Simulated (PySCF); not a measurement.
Gas-phase reaction: 2 SiH₂Cl + Cl₂ + 2 SiHCl = 2 H₃SiSiCl₃

Computed with PySCF and rigid-rotor harmonic-oscillator thermochemistry at 1 bar. † marks an energy on the PBE0/def2-TZVP geometry and frequencies; other levels use their own. MP2 and CCSD(T) freeze the core. 6-31G* has spherical d functions here. Open shells (unrestricted): SiH₂Cl (multiplicity 2); the rest are closed-shell singlets. B3LYP is the form with VWN-RPA correlation. SiH₂Cl, SiHCl, H₃SiSiCl₃: computed as isolated molecules; such fragments, hydroxides, amides, oligomers or adducts are transient or little studied in the gas. MP2 isn't extrapolated to the basis-set limit. CCSD(T) isn't extrapolated to the basis-set limit.

```tsv
level	ΔH°(298 K), kJ
B3LYP/def2-TZVP†	-982
CCSD(T)/def2-SVP†	-1032
HF/6-31G*	-947
M06-2X/def2-TZVP†	…
MP2/def2-SVP†	-1094
PBE/def2-SVP	…
PBE0/def2-QZVP†	-1052
PBE0/def2-SVP†	-1080
PBE0/def2-TZVP	…
LDA/def2-TZVP†	…
```

Some entries are withheld; supply them.


- M06-2X/def2-TZVP†, ΔH°(298 K), kJ: -1042
- PBE/def2-SVP, ΔH°(298 K), kJ: -1040
- PBE0/def2-TZVP, ΔH°(298 K), kJ: -1057
- LDA/def2-TZVP†, ΔH°(298 K), kJ: -1139
